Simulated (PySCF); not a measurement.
C$_{3}$H$_{8}$O, charge +1, doublet, at a GFN2-xTB geometry (a state made from the parent by changing its charge; the spin is typed, not shown lowest). Base run: BLYP/3-21G (PySCF).

Input for PySCF:
```python
from pyscf import gto, scf, dft

mol = gto.M(
    atom='''
C    -1.116861    0.914490   -0.182673
C    -0.006005   -0.105539   -0.230221
C     1.421784    0.380144    0.025257
O    -0.230049   -1.293251    0.385200
H    -0.857331    1.808543   -0.743132
H    -1.302693    1.200901    0.858247
H    -2.061505    0.522876   -0.565910
H     0.102490   -0.343248   -1.335715
H     1.487976    0.654811    1.083730
H     2.153720   -0.414391   -0.123320
H     1.671464    1.234952   -0.595177
H    -1.147241   -1.453003    0.665500
''',
    basis='3-21g',
    charge=1,
    spin=1,
    verbose=5,
)

mf = dft.UKS(mol)
mf.xc = 'blyp'
mf.kernel()
```

Variants of this job, named by their change:

| change | ΔE vs base (µEh) | grid points | electrons on the grid |
|---|---|---|---|
| base | 0.0 | 134904 | 32.99997 |
| grids.prune = dft.gen_grid.sg1_prune | -1.4 | 59880 | 32.99996 |
| grids.level = 7 | -3.0 | 747568 | 33.00000 |
| grids.becke_scheme = stratmann | 2.7 | 134904 | 32.99997 |
| small_rho_cutoff = 0 | 0.0 | 134904 | 32.99997 |
| grids.radi_method = delley | 0.1 | 146280 | 32.99997 |
| grids.level = 5 | -2.9 | 360232 | 33.00000 |
| grids.atom_grid = (50, 194) | 8.5 | 79360 | 32.99991 |
| grids.atom_grid = (150, 974) | -3.1 | 977280 | 33.00000 |
| grids.atom_grid = (99, 590) | -3.0 | 390888 | 33.00000 |
| grids.radi_method = gauss_chebyshev | 0.3 | 131984 | 32.99997 |

Open shells are given as the SCF converged; they aren't shown to be the lowest states, and a large step between rows can be another state.
